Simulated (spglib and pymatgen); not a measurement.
Simulated powder pattern, Fe Kα, λ = 1.93735 Å (kinematic, ideal powder, no thermal factors, no anomalous dispersion; the 14 strongest lines at most, above 1 %, up to 2θ = 90°):

```
2θ (°)  I/Imax (%)
------  ----------
3.92           100
7.85           5.7
11.79          1.5
15.74           13
19.71          3.7
41.12          1.9
41.93          2.5
42.93          1.5
44.29          1.7
48.02          3.9
50.32          4.0
58.74          1.6
61.98          3.0
74.94          1.4
```

Pick the candidate that matches the pattern.
(A) Mo(WS3)2, P3m1 (No. 156), a = b = 3.1846 Å, c = 28.3017 Å, α = β = 90.00°, γ = 120.00°
(B) WSeS, P-3m1 (No. 164), a = b = 3.2481 Å, c = 13.4588 Å, α = β = 90.00°, γ = 120.00°
(C) Li2WS4, P-42m (No. 111), a = b = 6.0698 Å, c = 5.4501 Å, α = β = γ = 90.00°
(D) MoW3S8, P3m1 (No. 156), a = b = 3.1836 Å, c = 34.9537 Å, α = β = 90.00°, γ = 120.00°

A, Mo(WS3)2, P3m1 (No. 156), a = b = 3.1846 Å, c = 28.3017 Å, α = β = 90.00°, γ = 120.00°

Other candidates: Li2WS4, DFT-relaxed, Materials Project mp-861184; WSeS, DFT-relaxed, Materials Project mp-1216174; MoW3S8, DFT-relaxed, Materials Project mp-1027273.

Structure: Materials Project mp-1026034, relaxed with DFT. Analysis: spglib and pymatgen, 0.01 Å.
